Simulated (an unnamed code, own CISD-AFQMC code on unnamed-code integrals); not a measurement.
HAl, SMILES `[AlH]` (excited triplet) (charge 0, multiplicity 3). This triplet is an excited state, 1.88 eV above the relaxed singlet at the level composite: frozen-core CCSD(T) with HF/cc-pV5Z and the correlation energy extrapolated as X^-3 from cc-pVQZ and cc-pV5Z, plus full CI minus CCSD(T) in cc-pVDZ // B3LYP-D3(BJ)/def2-TZVP (unnamed code).

Cartesian coordinates (Å):
```xyz
2

Al     0.8033     0.0000     0.0000
H     -0.8033     0.0000     0.0000
```
Charge 0, spin multiplicity 3.

Frozen-core correlation energies in cc-pVDZ at a geometry from B3LYP-D3(BJ)/def2-TZVP, on an HF energy of -242.41086 Ha (<S^2> = 2.01). Wave-function levels are from the unnamed code, the walk from an own CISD-AFQMC code on the unnamed code integrals (time step 0.005/Ha, trial state from CCSD amplitudes, largest double 0.06).

```tsv
level	correlation energy (mHa)
MP2	-34.6
CCSD	-49.0
CCSD(T)	-50.0
CCSDT(Q)	-50.5
```

Problem. What correlation energy does phaseless AFQMC give, and where does it lie among these levels?

Solution. -50.4 ± 0.0 mHa (one standard error). AFQMC minus each level: MP2 -15.8 mHa, CCSD -1.3 mHa, CCSD(T) -0.3 mHa, CCSDT(Q) +0.1 mHa.
